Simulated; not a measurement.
A model phase of GeS₂ is trigonal.

Simulated powder pattern, Cu Kα, λ = 1.54184 Å (kinematic, ideal powder, no thermal factors, no anomalous dispersion; the 18 strongest lines at most, above 1 %, up to 2θ = 90°):

| 2θ (°) | I/Imax (%) |
|---|---|
| 12.68 | 100 |
| 29.94 | 6.9 |
| 32.63 | 46 |
| 39.74 | 42 |
| 49.68 | 22 |
| 52.43 | 2.5 |
| 53.16 | 15 |
| 54.89 | 13 |
| 61.56 | 6.9 |
| 63.78 | 6.2 |
| 67.04 | 2.4 |
| 68.37 | 8.0 |
| 75.13 | 1.1 |
| 75.72 | 6.0 |
| 77.92 | 4.4 |
| 85.65 | 2.7 |
| 87.63 | 5.2 |

Q: Index the lines and give the lattice centring and cell parameters.

A: Centring P, a = b = 3.4460 Å, c = 6.9805 Å, α = β = 90.00°, γ = 120.00°. Lines: 12.68° (0001), 29.94° (1 0 -1 0), 32.63° (0 1 -1 1)+(1 0 -1 1), 39.74° (0 1 -1 2)+(1 0 -1 2), 49.68° (1 0 -1 3)+(0 1 -1 3), 52.43° (0004), 53.16° (1 1 -2 0), 54.89° (1 1 -2 1), 61.56° (1 0 -1 4)+(0 1 -1 4), 63.78° (2 0 -2 1)+(0 2 -2 1), 67.04° (0005), 68.37° (2 0 -2 2)+(0 2 -2 2), 75.13° (0 1 -1 5)+(1 0 -1 5), 75.72° (0 2 -2 3)+(2 0 -2 3), 77.92° (1 1 -2 4), 85.65° (0 2 -2 4)+(2 0 -2 4), 87.63° (1 2 -3 1)+(2 1 -3 1). The structure behind the pattern has space group P-3m1 (No. 164); the lines alone need not fix it.

The structure was relaxed: PBE, not spin-polarised, no dispersion term. The cell is a decorated prototype, which may or may not be a known phase. By spglib and pymatgen, symprec 0.01 Å.
